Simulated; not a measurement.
# 2H-TaOSe bilayer (2H stacking) in a perpendicular field, part 2 of 3

Aim: how the 2H-TaOSe bilayer (2H stacking) screens a field along its normal, and what the field does to its bands. A positive field points along +c.

Plane-wave DFT, PBE-D3(BJ), built-in PAW (set soft_1); PAW set soft_1 (the session's first sound run).

So far. Step 2 (Relaxing the slab): The lattice constant a goes from 3.247 to 3.193 Å.

### 3. Atoms held, field 0

A sawtooth potential applies the field, turning back in the middle of the vacuum. With the dipole correction the typed value is the field outside the slab. The induced dipole is small, so the SCF threshold is tight.

The cell differs from the one that the last finished run ended in (c 49.765 → 26.526 Å).

input.yaml reads:

```yaml
crystal:
  lattice:
    - [3.1928332641, 0.0, 0.0]
    - [-1.596416632, 2.7650747167, 0.0]
    - [0.0, 0.0, 26.5257224073]
  atoms:
    - { symbol: Se, position: [0.3333333333, 0.6666666667, 0.3392933041] }
    - { symbol: Ta, position: [0.0, 0.0, 0.4074616266] }
    - { symbol: O, position: [0.3333333333, 0.6666666667, 0.4461707518] }
    - { symbol: Se, position: [0.0, 0.0, 0.5537709394] }
    - { symbol: Ta, position: [0.3333333333, 0.6666666667, 0.6218698429] }
    - { symbol: O, position: [0.0, 0.0, 0.6607066959] }
kpoints:
  mp_grid: { grid: [18, 18, 1] }
  band_path:
    path: [[0, 0, 0], [0.5, 0, 0], [0.33333333, 0.33333333, 0], [0, 0, 0]]
    npoints: 16
hamiltonian:
  xc: pbe
  dispersion: d3bj
  pseudopotentials: { kind: paw, paw: { folder: soft_1 } }
scf:
  occupations: { method: fermi_dirac, width: 0.02585 }
  convergence: { dr2_threshold: 1.0e-10 }
efield:
  axis: 3
  dipole_correction: true
  ramp_position: 0.97
  ramp_width: 0.06
  amplitude: 0
output:
  dos: { projected: true, e_range: [-6, 5] }
  bader: true
  write_potential: true
  write_density: true
  volumetric_format: npy
  elf: true
```

Started as:

```console
$ dft run input.yaml --threads 4 --pin off --max-ram 6144MiB --backend cpu --events-out ev --progress --plain --runs-dir out
```

Numbers of over 12 decimals in the logs are rounded to 6 here.

Log:

```text
[...]
Crystal: 6 atoms, lattice volume = 234.180 Å³
Basis set: ecut = 420 eV, 4625 PW (Γ)
Bands: 42, of which v1, the nominal top of the filled ones, is band 35 counted from 1 (34 counted from 0)
Symmetry: 6 space group operations
[...]
k-points: 37 of 324 (time reversal used)
[...]
SCF iter   1: F=—  HF=-31948.445678 eV  |F-HF|=—  |Δ(HF+E_count)|=         —  Δρ=7.37e-2  dr2=1.45e1  ethr=3.10e-3  p=-0.000 e·Å  D=-6.82e-7 V/Å  ΔV_dip=0.00 eV  dr2_dipole=3.52e-1  V_vac-E_F(+/−)=6.52/6.52 eV  ⟨swp⟩=7.9  Hψ=6529  notcnv=0
efield: sawtooth ramp at fractional position 0.9700 (set: `efield.ramp_position`, or a place that a band, a saddle search or an elastic batch's reference lends), width 0.0600; the density the first Hamiltonian is built on has a dipole p = -0.000 e·Å; the dipole correction subtracts the counter field D = -6.82e-7 V/Å, which shifts the + side's vacuum level by +0.00 eV against the − side's; the planar-averaged density in the ramp window peaks in size at 1.3e-5 e/Å³
[...]
SCF iter   2: F=—  HF=-31945.312661 eV  |F-HF|=—  |Δ(HF+E_count)|=    3.13e0  Δρ=2.73e-2  dr2=3.02e0  ethr=3.10e-3  p=-0.002 e·Å  D=-1.93e-3 V/Å  ΔV_dip=0.05 eV  dr2_dipole=2.42e-3  V_vac-E_F(+/−)=4.30/4.25 eV  ⟨swp⟩=3.4  Hψ=3779  notcnv=0  defer=73
[...]
SCF iter  19: F=-31944.957046 eV  HF=-31944.957046 eV  |F-HF|=3.71e-10  |Δ(HF+E_count)|=   1.07e-9  Δρ=1.12e-7  dr2=6.55e-11  ethr=1.00e-12  p=-0.021 e·Å  D=-1.64e-2 V/Å  ΔV_dip=0.43 eV  dr2_dipole=6.11e-12  V_vac-E_F(+/−)=5.55/5.12 eV  ⟨swp⟩=11.1  Hψ=5002  notcnv=0
SCF 1 converged in 19 iterations: F = -31944.957046 eV  dr2 = 6.55e-11
[...]
NSCF: frozen V_eff on 49 k-points
efield: sawtooth ramp at fractional position 0.9700 (kept from the solve that this one continues, or follows in the run), width 0.0600; the density the first Hamiltonian is built on has a dipole p = -0.021 e·Å; the dipole correction subtracts the counter field D = -1.64e-2 V/Å, which shifts the + side's vacuum level by +0.43 eV against the − side's; the planar-averaged density in the ramp window peaks in size at 1.3e-5 e/Å³
WARN: The output density's exchange-correlation potential varies sharply where the density is thin. Do not read a vacuum level from v_tot or v_xc, or from such a field of the output density. On a cell that repeats whose density bears no net charge and no dipole along the vacuum's axis use v_es (v_loc + v_h of the components); under efield.dipole_correction with no amplitude use v_es + v_field, which holds any externa [...]
SCF converged after 19 iterations
Free energy (F): -31944.957046 eV
[...]
Internal energy: -31944.930093 eV  (E = F + TS)
E sigma→0 (E₀):  -31944.943570 eV
Entropy (-TS):   -0.026953 eV (-4.492 meV/atom)
Fermi energy:    1.965449 eV
Dipole field:    D = -0.016368 V/Å  (p = -0.021182 e·Å, saw-weighted, corrected)
Work function:   Φ+ = 5.5511 eV   Φ− = 5.1169 eV
Levels:          The Fermi level and band energies are counted from a zero that moves with the ramp; work functions are not
[...]
--- Band table (eV; the first three rows and the last of 37) ---
  k-point 0: bands = [... 31 lower, 1.3738, 1.4104, 1.4104, 3.0898, 3.4266, 5.3025, 5.6098, 5.6098, ... 3 higher]
  k-point 1: bands = [... 31 lower, 1.2189, 1.3258, 1.3627, 3.0990, 3.3439, 5.1834, 5.4255, 5.4424, ... 3 higher]
  k-point 2: bands = [... 31 lower, 0.7313, 1.2041, 1.2406, 3.0118, 3.0694, 5.0671, 5.1482, 5.2051, ... 3 higher]
  k-point 36: bands = [... 31 lower, -1.7551, -0.1408, -0.1258, 1.9665, 1.9758, 4.3121, 4.3578, 5.7012, ... 3 higher]
--- Bader charges: 6 sites ---
  site symbol  charge [e]  shift [e]
     0     Se     -0.6760     0.0041
     1     Ta      1.8617     0.0051
     2      O     -1.2069     0.0010
     3     Se     -0.6574     0.0042
     4     Ta      1.8712     0.0052
     5      O     -1.1928     0.0010
  estimated error of the sums over rays = 7.6e-4 e
```

Elapsed: 90 s, on 4 threads of AMD EPYC 7571, shared host; peak memory 0.85 GiB; 5.8 min of CPU time.

Reading the cycles: dr2 is the Hartree energy of the density residual (eV), the measure of convergence; HF is the Harris–Foulkes estimate of the energy, which meets the free energy F at convergence.

This step gave:

- energy at zero smearing: -31944.9436 eV
- work function, upper face: 5.551 eV
- work function, lower face: 5.117 eV
- dipole along the normal: -0.02118 e·Å
- step between the vacuum levels: 0.4342 eV

Running mean over a fixed 2.5 Å (it still follows the layers) of the planar mean; the ramp of the sawtooth is left out. The electron's electrostatic potential energy less the Fermi level by z:

| z (Å) | electron's electrostatic potential energy less the Fermi level (eV) |
| --- | --- |
| 4 | 5.12 |
| 5 | 5.12 |
| 6 | 5.08 |
| 7 | 4.29 |
| 8 | 0.958 |
| 9 | -3.15 |
| 10 | -8.96 |
| 11 | -10.6 |
| 12 | -5.18 |
| 13 | 0.687 |
| 14 | -0.275 |
| 15 | -5.13 |
| 16 | -10.1 |
| 17 | -9.76 |
| 18 | -2.25 |
| 19 | 4.20 |
| 20 | 5.51 |
| 21 | 5.55 |
| 22 | 5.55 |
| 23 | 5.55 |

The density of states has structure finer than the step of the table below, so its rows give means over 0.25 eV, whole bins alone (the curve runs from -6 to 1.99 eV). Peaks (eV: height): -5.530: 8.82, -5.060: 16.0, -4.980: 25.0, -4.900: 12.2, -2.470: 6.87, -2.060: 25.3, 0.010: 20.6.

The density of states by energy, zero at the Fermi level; means over each step:

| energy (eV) | density of states (states/eV a cell) |
| --- | --- |
| -5.75 | 4.52 |
| -5.50 | 7.35 |
| -5.25 | 5.79 |
| -5.00 | 11.8 |
| -4.75 | 3.34 |
| -4.50 | 3.54 |
| -4.25 | 3.51 |
| -4.00 | 1.96 |
| -3.75 | 1.45 |
| -3.50 | 1.54 |
| -3.25 | 1.98 |
| -3.00 | 2.12 |
| -2.75 | 1.24 |
| -2.50 | 3.87 |
| -2.25 | 4.76 |
| -2.00 | 9.58 |
| -1.75 | 2.32 |
| -1.50 | 2.46 |
| -1.25 | 3.70 |
| -1.00 | 2.02 |
| -0.75 | 1.37 |
| -0.50 | 0.180 |
| -0.25 | 2.60 |
| 0.00 | 9.61 |
| 0.25 | 1.28 |
| 0.50 | 0.875 |
| 0.75 | 0.722 |
| 1.00 | 0.750 |
| 1.25 | 0.279 |
| 1.50 | 0.0748 |
| 1.75 | 0 |

Projected DOS per atom over height of the atomic layer and energy from the Fermi level. Layers: Se Ta O Se Ta O from below.

Values in states/eV, 22 rows by 6 columns, each cell a mean:
```
0.00 0.00 0.00 0.00 0.00 0.00
0.00 0.03 0.02 0.01 0.03 0.02
0.03 0.19 0.09 0.03 0.19 0.09
0.03 0.24 0.09 0.03 0.24 0.09
0.04 0.36 0.11 0.04 0.37 0.11
0.36 2.63 0.54 0.39 2.65 0.55
0.03 0.40 0.12 0.03 0.37 0.13
0.26 0.32 0.02 0.25 0.32 0.02
0.75 0.57 0.04 0.74 0.57 0.04
0.83 0.45 0.08 0.84 0.45 0.08
0.84 0.33 0.18 0.95 0.38 0.20
2.44 0.66 0.89 2.51 0.63 0.84
1.08 0.29 0.33 0.86 0.25 0.26
0.54 0.17 0.13 0.50 0.17 0.13
0.65 0.19 0.16 0.58 0.17 0.17
0.48 0.13 0.15 0.46 0.11 0.18
0.47 0.09 0.34 0.53 0.10 0.48
0.68 0.17 0.90 0.62 0.19 1.02
0.40 0.27 0.97 0.37 0.41 1.49
0.55 1.12 3.08 0.45 1.11 2.94
0.73 0.95 1.91 0.91 0.98 1.66
0.46 0.62 0.98 0.37 0.71 1.17
```
Columns: height of the atomic layer (Å) from 9 to 17.5 (not evenly spaced); rows upwards: energy from the Fermi level (eV) from -5.96 to 1.96.

Electronic bands along the path, in eV, zero at the Fermi level:

| point | band 31 | band 32 | band 33 | band 34 | band 35 | band 36 | band 37 | band 38 |
| --- | --- | --- | --- | --- | --- | --- | --- | --- |
| Γ | -0.59 | -0.59 | -0.56 | -0.56 | 1.12 | 1.46 | 3.34 | 3.64 |
| halfway | -2.45 | -2.05 | -1.08 | -1.06 | 0.08 | 0.20 | 2.63 | 2.75 |
| M | -2.09 | -2.06 | -1.20 | -1.16 | -0.31 | -0.19 | 2.92 | 3.05 |
| halfway | -2.73 | -2.61 | -2.08 | -2.06 | 0.05 | 0.08 | 2.67 | 2.73 |
| K | -3.80 | -3.72 | -2.11 | -2.09 | 0.00 | 0.01 | 2.35 | 2.39 |
| halfway | -2.52 | -2.22 | -1.69 | -1.58 | 0.06 | 0.11 | 2.67 | 2.71 |
| Γ | -0.59 | -0.59 | -0.56 | -0.56 | 1.12 | 1.46 | 3.34 | 3.64 |

Valence density in the ca plane at fractional y = 0.667, with atoms of Se and O and Ta within 0.2 Å of it. It is the smooth field of the valence electrons, not physical close to the nuclei.

Values in e/Å³, 5 rows by 16 columns, each cell a mean:
```
 0  0  0  0  0  0  0  1  0  0  0  1  0  0  0  0
 0  0  0  0  0  0  0  0  0  0  0  0  0  1  0  0
 0  0  0  0  0  6  4  0  3  1  0  0  1  4  1  0
 0  0  0  0  0 12  7  0  4  1  0  0  1  4  1  0
 0  0  0  0  0  1  1  0  1  0  0  0  0  1  0  0
```
Columns run along c (16.0 Å, from fractional 0.13 to 0.73 of the cell), rows up along a (3.2 Å). Atoms in or near the plane, at fractional coordinates: Se at (0.34, 0.33), O at (0.45, 0.33), Ta at (0.62, 0.33).

Electrostatic potential energy in the ca plane at fractional y = 0.667, with atoms of Se and O and Ta within 0.2 Å of it. With pseudopotentials it is smooth inside the atoms' cores, unlike the true potential.

Ten even steps from '0' (-41 eV) to '9' (7 eV), each cell a mean:
```
99999999999999999999988655689999987668888889
99999999999999999999998655689999987668888889
99999999999999999987788766789999998888876678
99999999999999999865557888755899999988620137
99999999999999999759965888300599999997300005
99999999999999999769965888300499999997300005
99999999999999999855657888744899999988510036
99999999999999999987678776789999998888765578
```
Columns run along c (16.0 Å, from fractional 0.07 to 0.67 of the cell; values clipped at the 3rd and 97th percentile), rows up along a (3.2 Å). Atoms in or near the plane, at fractional coordinates: Se at (0.34, 0.33), O at (0.45, 0.33), Ta at (0.62, 0.33).

ELF in the ca plane at fractional y = 0.667, with atoms of Se and O and Ta within 0.2 Å of it. It is the smooth field of the valence electrons, not physical close to the nuclei.

Values, 5 rows by 16 columns, each cell a mean:
```
0.00 0.00 0.00 0.01 0.06 0.23 0.28 0.29 0.15 0.05 0.46 0.72 0.56 0.25 0.53 0.27
0.00 0.00 0.00 0.04 0.32 0.59 0.55 0.21 0.31 0.22 0.31 0.65 0.46 0.26 0.35 0.17
0.00 0.00 0.01 0.19 0.76 0.67 0.60 0.29 0.69 0.63 0.06 0.27 0.37 0.62 0.25 0.04
0.00 0.00 0.01 0.24 0.81 0.58 0.51 0.31 0.65 0.70 0.04 0.18 0.38 0.52 0.30 0.03
0.00 0.00 0.00 0.08 0.53 0.74 0.67 0.22 0.50 0.39 0.20 0.54 0.40 0.43 0.25 0.11
```
Columns run along c (16.0 Å, from fractional 0.13 to 0.73 of the cell), rows up along a (3.2 Å). Atoms in or near the plane, at fractional coordinates: Se at (0.34, 0.33), O at (0.45, 0.33), Ta at (0.62, 0.33).

The work function of the upper face is 5.55 eV.

### 4. Single point, field 0.1 V/Å

Edit input.yaml of step 3 so:

```diff
@@ -27,8 +27,6 @@
   dipole_correction: true
-  ramp_position: 0.97
-  ramp_width: 0.06
-  amplitude: 0
+  ramp_position: 0.9385
+  ramp_width: 0.1029
+  amplitude: 0.1
 output:
-  dos: { projected: true, e_range: [-6, 5] }
-  bader: true
   write_potential: true
@@ -36,2 +34 @@
   volumetric_format: npy
-  elf: true
```

Log:

```text
[...]
Crystal: 6 atoms, lattice volume = 234.180 Å³
Basis set: ecut = 420 eV, 4625 PW (Γ)
Bands: 42, of which v1, the nominal top of the filled ones, is band 35 counted from 1 (34 counted from 0)
Symmetry: 6 space group operations
[...]
k-points: 37 of 324 (time reversal used)
[...]
k-point 0: bands = [... 31 lower, 1.3764, 1.4129, 1.4129, 3.0944, 3.4315, 5.3089, 5.6123, 5.6123, ... 3 higher]
  k-point 1: bands = [... 31 lower, 1.2213, 1.3283, 1.3651, 3.1035, 3.3489, 5.1910, 5.4294, 5.4414, ... 3 higher]
  k-point 2: bands = [... 31 lower, 0.7335, 1.2064, 1.2428, 3.0158, 3.0752, 5.0697, 5.1449, 5.2170, ... 3 higher]
  k-point 36: bands = [... 31 lower, -1.7498, -0.1458, -0.1183, 1.9703, 1.9791, 4.3154, 4.3658, 5.7007, ... 3 higher]
[key lines of the parts left out:]
SCF converged after 20 iterations
Free energy (F): -31944.957417 eV
Fermi energy:    1.970044 eV
Dipole field:    D = 0.022092 V/Å  (p = 0.028590 e·Å, saw-weighted, corrected)
```

It took 61 s on 4 threads; peak memory 0.81 GiB; 3.9 min of CPU time.

The dipole is 0.0286 e·Å, 0.0498 e·Å from its value without field.

### 5. Atoms held, field -0.1 V/Å

Edit input.yaml of step 4 so:

```diff
@@ -29,3 +29,3 @@
   ramp_width: 0.1029
-  amplitude: 0.1
+  amplitude: -0.1
 output:
```

Log:

```text
[...]
Crystal: 6 atoms, lattice volume = 234.180 Å³
Basis set: ecut = 420 eV, 4625 PW (Γ)
Bands: 42, of which v1, the nominal top of the filled ones, is band 35 counted from 1 (34 counted from 0)
Symmetry: 6 space group operations
[...]
k-points: 37 of 324 (time reversal used)
[...]
k-point 0: bands = [... 31 lower, 1.3795, 1.4162, 1.4162, 3.0931, 3.4299, 5.3000, 5.6155, 5.6155, ... 3 higher]
  k-point 1: bands = [... 31 lower, 1.2247, 1.3315, 1.3685, 3.1024, 3.3472, 5.1806, 5.4273, 5.4527, ... 3 higher]
  k-point 2: bands = [... 31 lower, 0.7374, 1.2100, 1.2467, 3.0157, 3.0721, 5.0715, 5.1572, 5.2016, ... 3 higher]
  k-point 36: bands = [... 31 lower, -1.7522, -0.1277, -0.1251, 1.9710, 1.9807, 4.3171, 4.3580, 5.7095, ... 3 higher]
[key lines of the parts left out:]
SCF converged after 19 iterations
Free energy (F): -31944.961653 eV
Fermi energy:    1.969073 eV
Dipole field:    D = -0.054820 V/Å  (p = -0.070946 e·Å, saw-weighted, corrected)
```

The job ended after 59 s (4 threads; peak memory 0.8 GiB).

The dipole is -0.0709 e·Å, -0.0498 e·Å from its value without field.

### 6. Atoms held, field 0.5 V/Å

Edit input.yaml of step 5 so:

```diff
@@ -27,5 +27,5 @@
   dipole_correction: true
-  ramp_position: 0.9385
-  ramp_width: 0.1029
-  amplitude: -0.1
+  ramp_position: 0.877
+  ramp_width: 0.2261
+  amplitude: 0.5
 output:
```

Log:

```text
[...]
Crystal: 6 atoms, lattice volume = 234.180 Å³
Basis set: ecut = 420 eV, 4625 PW (Γ)
Bands: 42, of which v1, the nominal top of the filled ones, is band 35 counted from 1 (34 counted from 0)
Symmetry: 6 space group operations
[...]
k-points: 37 of 324 (time reversal used)
[...]
k-point 0: bands = [... 31 lower, 1.3627, 1.3994, 1.3994, 3.0846, 3.4269, 5.1306, 5.4490, 5.5972, ... 3 higher]
  k-point 1: bands = [... 31 lower, 1.2077, 1.3143, 1.3512, 3.0941, 3.3454, 5.0897, 5.3325, 5.4378, ... 3 higher]
  k-point 2: bands = [... 31 lower, 0.7190, 1.1916, 1.2280, 3.0050, 3.0766, 5.0096, 5.0919, 5.2278, ... 3 higher]
  k-point 36: bands = [... 31 lower, -1.7520, -0.1888, -0.1115, 1.9615, 1.9685, 4.3047, 4.3737, 5.6709, ... 3 higher]
[key lines of the parts left out:]
SCF converged after 20 iterations
Free energy (F): -31945.008726 eV
Fermi energy:    1.964831 eV
Dipole field:    D = 0.176205 V/Å  (p = 0.228038 e·Å, saw-weighted, corrected)
```

The job ended after 57 s (4 threads; peak memory 0.81 GiB).

The dipole is 0.228 e·Å, 0.249 e·Å from its value without field.

### 7. Single point, field -0.3 V/Å

Edit input.yaml of step 6 so:

```diff
@@ -27,6 +27,8 @@
   dipole_correction: true
-  ramp_position: 0.877
-  ramp_width: 0.2261
-  amplitude: 0.5
+  ramp_position: 0.9358
+  ramp_width: 0.1083
+  amplitude: -0.3
 output:
+  dos: { projected: true, e_range: [-6, 5] }
+  bader: true
   write_potential: true
@@ -34 +36,2 @@
   volumetric_format: npy
+  elf: true
```

Log:

```text
[...]
Crystal: 6 atoms, lattice volume = 234.180 Å³
Basis set: ecut = 420 eV, 4625 PW (Γ)
Bands: 42, of which v1, the nominal top of the filled ones, is band 35 counted from 1 (34 counted from 0)
Symmetry: 6 space group operations
[...]
k-points: 37 of 324 (time reversal used)
[...]
k-point 36: bands = [... 31 lower, -1.7567, -0.1340, -0.1115, 1.9698, 1.9804, 4.3167, 4.3482, 5.7144, ... 3 higher]
--- Bader charges: 6 sites ---
  site symbol  charge [e]  shift [e]
     0     Se     -0.6626     0.0042
     1     Ta      1.8634     0.0051
     2      O     -1.2071     0.0010
     3     Se     -0.6569     0.0042
     4     Ta      1.8652     0.0052
     5      O     -1.2020     0.0010
  estimated error of the sums over rays = 7.6e-4 e
[key lines of the parts left out:]
SCF converged after 19 iterations
Free energy (F): -31944.985791 eV
Fermi energy:    1.966077 eV
Dipole field:    D = -0.131691 V/Å  (p = -0.170429 e·Å, saw-weighted, corrected)
```

Run time: 89 s. Hardware: 4 threads; peak memory 0.82 GiB.

The dipole is -0.170 e·Å, -0.149 e·Å from its value without field.

### 8. Response, atoms held

This step: plane-wave DFT, PBE-D3(BJ), built-in PAW (set soft_1); response to a field along the normal, atoms held; PAW set soft_1.

The dipoles give the slope, and the difference of two potentials shows where the field is screened.

This step gave:

* equivalent conductor thickness p/(ε₀AE): 10.20 Å
* distance between the outer atoms: 8.526 Å

The dipole of the cell by applied field:

| applied field (V/Å) | dipole of the cell (e·Å) |
| --- | --- |
| -0.300 | -0.170 |
| -0.100 | -0.0709 |
| 0.000 | -0.0212 |
| 0.100 | 0.0286 |
| 0.500 | 0.228 |

Local field over the applied field, running mean. From the potentials at -0.1 and 0.1 V/Å; running mean over 2.5 Å. Local field over applied field against z:

| z (Å) | local field over applied field |
| --- | --- |
| 5 | 0.996 |
| 6 | 0.965 |
| 7 | 0.793 |
| 8 | 0.455 |
| 9 | 0.141 |
| 10 | 0.0379 |
| 11 | 0.0200 |
| 12 | -0.0117 |
| 13 | -0.0130 |
| 14 | -0.0135 |
| 15 | -0.0140 |
| 16 | 0.0224 |
| 17 | 0.161 |
| 18 | 0.477 |
| 19 | 0.807 |
| 20 | 0.972 |
| 21 | 0.998 |
| 22 | 1.000 |

Electrons, planar mean, per unit field. The induced electron density by z:

| z (Å) | induced electron density (e/Å³ per V/Å) |
| --- | --- |
| 4.5 | 4.4e-6 |
| 5.0 | 1.5e-5 |
| 5.5 | 5.1e-5 |
| 6.0 | 1.6e-4 |
| 6.5 | 4.6e-4 |
| 7.0 | 0.00122 |
| 7.5 | 0.00267 |
| 8.0 | 0.00354 |
| 8.5 | 0.00157 |
| 9.0 | 0.00111 |
| 9.5 | 4.8e-4 |
| 10.0 | -0.00136 |
| 10.5 | 3.4e-4 |
| 11.0 | 0.00124 |
| 11.5 | -6.1e-4 |
| 12.0 | 2.2e-4 |
| 12.5 | -2.9e-5 |
| 13.0 | -1.0e-5 |
| 13.5 | 3.3e-5 |
| 14.0 | 4.2e-5 |
| 14.5 | -1.2e-4 |
| 15.0 | 1.5e-4 |
| 15.5 | 3.5e-5 |
| 16.0 | -4.3e-4 |
| 16.5 | -9.9e-4 |
| 17.0 | -1.5e-4 |
| 17.5 | -0.00205 |
| 18.0 | -0.00335 |
| 18.5 | -0.00277 |
| 19.0 | -0.00113 |
| 19.5 | -3.8e-4 |
| 20.0 | -1.1e-4 |
| 20.5 | -3.1e-5 |
| 21.0 | -8.4e-6 |
| 21.5 | -2.2e-6 |
| 22.0 | -5.6e-7 |

By hand: between -0.1 and 0.1 V/Å the dipole changes by 0.09954 e·Å, a slope of 0.4977 e·Å²/V. A perfect conductor of thickness t has p = ε₀AEt, so t = 180.95 × 0.4977 / 8.828 = 10.20 Å (e/ε₀ = 180.95 V·Å, A in Å²).

The induced dipole is that of a conductor 10.20 Å thick.

[end of part 2 of 3]

[Logs are printed without paths, hosts, clocks, repeated set-up lines and the standing remarks that a program may print on its own settings, such as how far it seeks lower states.]

[Hosts, paths, dates, database ids (printed as entryN), source tags and the programs' standing remarks are cut or masked in the printed files.]

[Maps of the electrostatic potential energy from the program leave out the sawtooth potential of an applied field or a dipole correction, so their vacuum need not be flat; planar profiles and work functions include it.]

[The density of states shown here was stored with 400 of the rows of the run's finer table, so its peaks can read low, often by over a quarter, or be missed, and its means over a window can be off by a tenth or more.]
